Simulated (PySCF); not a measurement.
Si(F)2(Br)(Me) (CH3BrF2Si), SMILES C[Si](Br)(F)F. Atoms are numbered in the order given.

```xyz
8

C     -1.5803    -1.6151     0.0000
Si     0.0689    -0.8044     0.0000
F      0.9274    -1.2500     1.2896
F      0.9274    -1.2500    -1.2896
Br    -0.0686     1.3947     0.0000
H     -2.1557    -1.3255     0.8922
H     -2.1557    -1.3255    -0.8922
H     -1.4627    -2.7105     0.0000
```
Charge 0, spin multiplicity 1.

Geometry: r2SCAN-D4/def2-SVP.

Level of theory: SMD-PBE0/6-31G* in PySCF.

Solvation free energies are E(SMD) − E(gas) at the gas-phase geometry, for 1 M in both phases. Bromine has the revised SMD18 radius of 2.60 Å. In vacuum the dipole moment is 2.49 D.

**Question.** Rank water, 1-octanol, acetone by solvation free energy, most negative first.

**Answer.** acetone (-4.8 kcal/mol), 1-octanol (-4.2 kcal/mol), water (-1.2 kcal/mol)
